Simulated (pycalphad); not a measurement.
Source of the numbers: pycalphad with the COST 507 light-alloy database (1999); pressure 1 atm. These are 1990s assessments: newer ones move some temperatures and phases. Kinetics are ignored, which matters at the lower temperatures.

Molar enthalpy of Al-14.2Ti (at.%) in equilibrium (SER reference):

| T (°C) | H (kJ/mol) | phases |
|---|---|---|
| 1577 | 46.27 | liquid |
| 1497 | 43.58 | liquid |
| 1417 | 40.89 | liquid |
| 1377 | 39.56 | liquid |
| 1337 | 38.23 | liquid |
| 1257 | 28.20 | liquid + AL3M_D022 |
| 1177 | 21.88 | liquid + AL3M_D022 |
| 1097 | 17.84 | AL3M_D022 + liquid |
| 1017 | 14.56 | AL3M_D022 + liquid |
| 937 | 11.61 | AL3M_D022 + liquid |
| 857 | 8.84 | AL3M_D022 + liquid |
| 777 | 6.15 | AL3M_D022 + liquid |
| 697 | 3.51 | AL3M_D022 + liquid |
| 657 | -2.35 | AL3M_D022 + fcc |
| 617 | -3.70 | AL3M_D022 + fcc |
| 537 | -6.28 | AL3M_D022 + fcc |
| 457 | -8.74 | AL3M_D022 + fcc |
| 377 | -11.10 | AL3M_D022 + fcc |
| 297 | -13.38 | AL3M_D022 + fcc |

Cooling from 1337 °C to 657 °C, across the freezing range, releases 40.6 kJ/mol, or 1360 J/g. The slope is 33 J/(mol K) in the liquid and 34 J/(mol K) just below the solidus, where it includes any heat of precipitation. Liquidus 1311 °C, solidus 665 °C. Changes were sought between steps of 40 K, so a narrower field can be missed.

Database names, with the compositions (at.%) that they take in these runs: AL3M_D022: Al 75 Ti 25.
